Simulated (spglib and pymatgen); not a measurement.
Simulated powder pattern, Cu Kα, λ = 1.54184 Å (kinematic, ideal powder, no thermal factors, no anomalous dispersion; the 14 strongest lines at most, above 1 %, up to 2θ = 90°):

```csv
2θ (°),I/Imax (%)
32.17,100
37.32,40
53.80,40
64.09,40
67.30,9.6
79.56,6.3
88.42,17
```

### Question
To which candidate does the pattern belong?
A) MgB4, Pnma (No. 62), a = 5.4695 Å, b = 4.3781 Å, c = 7.4130 Å, α = β = γ = 90.00°
B) BAs, F-43m (No. 216), a = b = c = 4.8193 Å, α = β = γ = 90.00°
C) As2S3, P2₁/c (No. 14), a = 4.4718 Å, b = 10.0422 Å, c = 12.1989 Å, α = γ = 90.00°, β = 110.99°
D) Te3As2, P2₁/m (No. 11), a = 7.0665 Å, b = 16.3533 Å, c = 10.7969 Å, α = γ = 90.00°, β = 102.22°

### Answer
B, BAs, F-43m (No. 216), a = b = c = 4.8193 Å, α = β = γ = 90.00°

Other candidates: MgB4, DFT-relaxed, Materials Project mp-365; As2S3, DFT-relaxed, Materials Project mp-641; Te3As2, DFT-relaxed, Materials Project mp-1195735.

Structure: Materials Project mp-10044, relaxed with DFT. By spglib and pymatgen, symprec 0.01 Å.
